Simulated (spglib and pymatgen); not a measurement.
An unreduced description of a crystal follows.

```xyz
16
Lattice="-0.0659 -5.7582 -1.3497 -4.2308 -4.9531 -4.5815 -0.1740 1.9010 -8.1020" Properties=species:S:1:pos:R:3 pbc="T T T"
B     -0.5360    -1.5001    -2.0420
B     -2.9846    -5.3753    -4.2519
B     -3.4702    -7.0843    -9.8966
B     -1.6579    -3.3839    -6.9102
B     -0.6380    -1.8608    -6.4004
B     -1.5859    -5.6457    -3.1666
B     -3.3682    -6.7236    -5.5382
B     -3.0566    -3.1135    -7.9955
Os    -2.9691    -7.3660    -7.6902
Os    -3.5577    -2.8318   -10.2020
Os    -3.4805    -4.6363    -6.3511
Os    -3.0464    -5.5615   -11.5410
Y     -0.7312    -0.1871    -4.3857
Y     -1.5647    -5.0577    -8.9249
Y     -1.4462    -3.2535    -4.2282
Y     -0.8498    -1.9913    -9.0824
```

Determine the space group and list the independent atoms.

Orthorhombic, point group mmm, Pearson symbol oP16; the primitive cell holds 16 atoms. Sites, in one of the equivalent choices of origin:

Space group Pnma (No. 62); a = 5.915 Å, b = 5.333 Å, c = 6.391 Å, α = β = γ = 90.00°

| atom | site | symmetry | x | y | z |
|---|---|---|---|---|---|
| Y | 4c | .m. | 0.0108 | 0.2500 | 0.3355 |
| B | 8d | 1 | 0.1361 | 0.5821 | 0.0399 |
| Os | 4c | .m. | 0.1759 | 0.2500 | 0.8182 |

Coordinates from mp-1106229 of the Materials Project (computed, not measured). (spglib and pymatgen; tolerance 0.01 Å.)
